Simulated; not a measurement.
Related cells compared by their density of states at the Fermi level.

Cell A: AlRu (CsCl type, Pm-3m), 54 atoms in the cell, a perfect crystal on lattice vectors that match the other cells'; spin state with PBE: run without spin, k-point mesh 4×4×4 on the run's own vectors.

Cell B: a supercell of 54 sites of AlRu (CsCl type, Pm-3m) with one empty Ru site amid 8 Al; spin state with PBE: run without spin, k-point mesh 4×4×4.
```yaml
crystal:
  lattice:
    - [9.01391, 0.00000, 0.00000]
    - [0.00000, 9.01391, 0.00000]
    - [0.00000, 0.00000, 9.01391]
  atoms:
    - { symbol: Al, position: [0.00173, 0.00173, 0.00173] }
    - { symbol: Al, position: [0.00173, 0.00173, 0.33160] }
    - { symbol: Ru, position: [0.16667, 0.16667, 0.50120] }
    - { symbol: Al, position: [0.99869, 0.99869, 0.66667] }
    - { symbol: Ru, position: [0.16667, 0.16667, 0.83213] }
    - { symbol: Al, position: [0.00173, 0.33160, 0.00173] }
    - { symbol: Ru, position: [0.16667, 0.50120, 0.16667] }
    - { symbol: Al, position: [0.00173, 0.33160, 0.33160] }
    - { symbol: Ru, position: [0.16667, 0.49791, 0.49791] }
    - { symbol: Al, position: [0.99869, 0.33465, 0.66667] }
    - { symbol: Ru, position: [0.16667, 0.49791, 0.83542] }
    - { symbol: Al, position: [0.99869, 0.66667, 0.99869] }
    - { symbol: Ru, position: [0.16667, 0.83213, 0.16667] }
    - { symbol: Al, position: [0.99869, 0.66667, 0.33465] }
    - { symbol: Ru, position: [0.16667, 0.83542, 0.49791] }
    - { symbol: Al, position: [0.00262, 0.66667, 0.66667] }
    - { symbol: Ru, position: [0.16667, 0.83542, 0.83542] }
    - { symbol: Al, position: [0.33160, 0.00173, 0.00173] }
    - { symbol: Ru, position: [0.50120, 0.16667, 0.16667] }
    - { symbol: Al, position: [0.33160, 0.00173, 0.33160] }
    - { symbol: Ru, position: [0.49791, 0.16667, 0.49791] }
    - { symbol: Al, position: [0.33465, 0.99869, 0.66667] }
    - { symbol: Ru, position: [0.49791, 0.16667, 0.83542] }
    - { symbol: Al, position: [0.33160, 0.33160, 0.00173] }
    - { symbol: Ru, position: [0.49791, 0.49791, 0.16667] }
    - { symbol: Al, position: [0.33160, 0.33160, 0.33160] }
    - { symbol: Ru, position: [0.50037, 0.50037, 0.50037] }
    - { symbol: Al, position: [0.33465, 0.33465, 0.66667] }
    - { symbol: Ru, position: [0.50037, 0.50037, 0.83297] }
    - { symbol: Al, position: [0.33465, 0.66667, 0.99869] }
    - { symbol: Ru, position: [0.49791, 0.83542, 0.16667] }
    - { symbol: Al, position: [0.33465, 0.66667, 0.33465] }
    - { symbol: Ru, position: [0.50037, 0.83297, 0.50037] }
    - { symbol: Al, position: [0.33071, 0.66667, 0.66667] }
    - { symbol: Ru, position: [0.50037, 0.83297, 0.83297] }
    - { symbol: Al, position: [0.66667, 0.99869, 0.99869] }
    - { symbol: Ru, position: [0.83213, 0.16667, 0.16667] }
    - { symbol: Al, position: [0.66667, 0.99869, 0.33465] }
    - { symbol: Ru, position: [0.83542, 0.16667, 0.49791] }
    - { symbol: Al, position: [0.66667, 0.00262, 0.66667] }
    - { symbol: Ru, position: [0.83542, 0.16667, 0.83542] }
    - { symbol: Al, position: [0.66667, 0.33465, 0.99869] }
    - { symbol: Ru, position: [0.83542, 0.49791, 0.16667] }
    - { symbol: Al, position: [0.66667, 0.33465, 0.33465] }
    - { symbol: Ru, position: [0.83297, 0.50037, 0.50037] }
    - { symbol: Al, position: [0.66667, 0.33071, 0.66667] }
    - { symbol: Ru, position: [0.83297, 0.50037, 0.83297] }
    - { symbol: Al, position: [0.66667, 0.66667, 0.00262] }
    - { symbol: Ru, position: [0.83542, 0.83542, 0.16667] }
    - { symbol: Al, position: [0.66667, 0.66667, 0.33071] }
    - { symbol: Ru, position: [0.83297, 0.83297, 0.50037] }
    - { symbol: Al, position: [0.66667, 0.66667, 0.66667] }
    - { symbol: Ru, position: [0.83297, 0.83297, 0.83297] }
```

Cell C: a supercell of 54 sites of AlRu (CsCl type, Pm-3m) with one empty Al site amid 8 Ru; spin state with PBE: run without spin, k-point mesh 4×4×4.
```xyz
53
Lattice="9.0139 0.0000 0.0000 0.0000 9.0139 0.0000 0.0000 0.0000 9.0139" Properties=species:S:1:pos:R:3 pbc="T T T"
Ru     1.4521     1.4521     1.4521
Al     0.0000     0.0000     3.0372
Ru     1.5087     1.5087     4.5070
Al     0.0000     0.0000     5.9767
Ru     1.4521     1.4521     7.5618
Al     0.0000     3.0372     0.0000
Ru     1.5087     4.5070     1.5087
Al     0.0000     3.0004     3.0004
Ru     1.5081     4.5070     4.5070
Al     0.0000     3.0004     6.0135
Ru     1.5087     4.5070     7.5052
Al     0.0000     5.9767     0.0000
Ru     1.4521     7.5618     1.4521
Al     0.0000     6.0135     3.0004
Ru     1.5087     7.5052     4.5070
Al     0.0000     6.0135     6.0135
Ru     1.4521     7.5618     7.5618
Al     3.0372     0.0000     0.0000
Ru     4.5070     1.5087     1.5087
Al     3.0004     0.0000     3.0004
Ru     4.5070     1.5081     4.5070
Al     3.0004     0.0000     6.0135
Ru     4.5070     1.5087     7.5052
Al     3.0004     3.0004     0.0000
Ru     4.5070     4.5070     1.5081
Al     2.9889     2.9889     2.9889
Ru     4.5070     4.5070     4.5070
Al     2.9889     2.9889     6.0250
Ru     4.5070     4.5070     7.5058
Al     3.0004     6.0135     0.0000
Ru     4.5070     7.5052     1.5087
Al     2.9889     6.0250     2.9889
Ru     4.5070     7.5058     4.5070
Al     2.9889     6.0250     6.0250
Ru     4.5070     7.5052     7.5052
Al     5.9767     0.0000     0.0000
Ru     7.5618     1.4521     1.4521
Al     6.0135     0.0000     3.0004
Ru     7.5052     1.5087     4.5070
Al     6.0135     0.0000     6.0135
Ru     7.5618     1.4521     7.5618
Al     6.0135     3.0004     0.0000
Ru     7.5052     4.5070     1.5087
Al     6.0250     2.9889     2.9889
Ru     7.5058     4.5070     4.5070
Al     6.0250     2.9889     6.0250
Ru     7.5052     4.5070     7.5052
Al     6.0135     6.0135     0.0000
Ru     7.5618     7.5618     1.4521
Al     6.0250     6.0250     2.9889
Ru     7.5052     7.5052     4.5070
Al     6.0250     6.0250     6.0250
Ru     7.5618     7.5618     7.5618
```

Computed with an electronic-structure code (plane waves, PAW), the program's default PAW set, cutoff 420 eV, 500 eV for r2SCAN. The structures are at rest with PBE, within the held lattices; other levels are single points on them. Neutral cells; Fermi-Dirac smearing of at most 0.10 eV in the solids, energies taken to zero width. The lattices are those relaxed with PBE, so at other levels the solids can be strained, which adds to the spread. Larger cells are relaxed from a start prepared with the learned potential CHGNet, on a coarser mesh till forces fall under 0.03 eV/Å, which some starts already meet. No structure search was made; lower ones may exist. No correction for cell size. Spin-orbit coupling is left out. A dispersion term ran beside these levels; it doesn't touch the electrons. Both spins, broadened by a Gaussian of 0.2 eV on the run's mesh.

Problem. Predict the density of states at the Fermi level (states/eV per atom) of each cell with PBE.

Solution. 
```json
[
 {"cell": "A", "PBE": "0.76"},
 {"cell": "B", "PBE": "0.79"},
 {"cell": "C", "PBE": "0.86"}
]
```

With PBE the value is lowest for A and highest for C.

Problem. And at the other levels?

Solution. 
| system | r2SCAN |
|---|---|
| A | 0.74 |
| B | 0.77 |
| C | 0.83 |

With r2SCAN the value is lowest for A and highest for C.

The program is a first-principles code.
